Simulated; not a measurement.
## How a calculation on K₂PdF₆ (P-3m1, 9 atoms in the cell) responds to its settings

```yaml
crystal:
  lattice:
    - [5.69203, 0.00000, 0.00000]
    - [-2.84601, 4.92944, 0.00000]
    - [0.00000, 0.00000, 4.60172]
  atoms:
    - { symbol: K, position: [0.33333, 0.66667, 0.71692] }
    - { symbol: K, position: [0.66667, 0.33333, 0.28308] }
    - { symbol: Pd, position: [0.00000, 0.00000, 0.00000] }
    - { symbol: F, position: [0.83642, 0.16358, 0.77271] }
    - { symbol: F, position: [0.16358, 0.83642, 0.22729] }
    - { symbol: F, position: [0.83642, 0.67284, 0.77271] }
    - { symbol: F, position: [0.16358, 0.32716, 0.22729] }
    - { symbol: F, position: [0.32716, 0.16358, 0.77271] }
    - { symbol: F, position: [0.67284, 0.83642, 0.22729] }
```

Base run A: the program with r2SCAN, default PAW files made with PBE, self-consistent single point.

Its settings: kpoints.mp_grid.grid = 5 5 5; hamiltonian.xc = r2scan; hamiltonian.pseudopotentials = {kind: paw} (the program's default PAW files); scf.occupations.method = fixed.

The starting cell comes from a database of computed structures (which also holds hypothetical and non-ambient phases and stackings), without a prior relaxation at this level. The program's pressure includes its estimate of the finite-basis (Pulay) stress.

Runs:
- B: magnetization.noncollinear: default → true; magnetization.spin_orbit: default → true [r2SCAN with spin-orbit coupling]
- C: hamiltonian.pseudopotentials: {kind: paw} (the program's default PAW files) → {kind: paw_fr}; magnetization.noncollinear: default → true; magnetization.spin_orbit: default → false
- D: hamiltonian.xc: r2scan → lda; magnetization.noncollinear: default → true; magnetization.spin_orbit: default → true [LDA (PW92) with spin-orbit coupling]

```json
[
 {"run": "A", "pressure (GPa)": "-0.13", "largest force (eV/Å)": "0.107", "gap on the mesh (eV)": "2.635", "rough core time (s)": "20"},
 {"run": "B", "pressure (GPa)": "-0.09", "largest force (eV/Å)": "0.101", "gap on the mesh (eV)": "2.608", "rough core time (s)": "100"},
 {"run": "C", "pressure (GPa)": "-0.13", "largest force (eV/Å)": "0.107", "gap on the mesh (eV)": "2.635", "rough core time (s)": "100"},
 {"run": "D", "pressure (GPa)": "-4.37", "largest force (eV/Å)": "0.381", "gap on the mesh (eV)": "2.028", "rough core time (s)": "50"}
]
```

Run D against A: The pressure goes from -0.13 to -4.37 GPa, the largest force goes from 0.107 to 0.381 eV/Å and the gap on the mesh goes from 2.635 to 2.028 eV.

Run B against A: The pressure hardly changes (-0.13 to -0.09 GPa), the largest force goes from 0.107 to 0.101 eV/Å and the gap on the mesh goes from 2.635 to 2.608 eV.

Run C against A: The pressure stays at -0.13 GPa, the largest force stays at 0.107 eV/Å and the gap on the mesh stays at 2.635 eV.

Keys are those of the program.
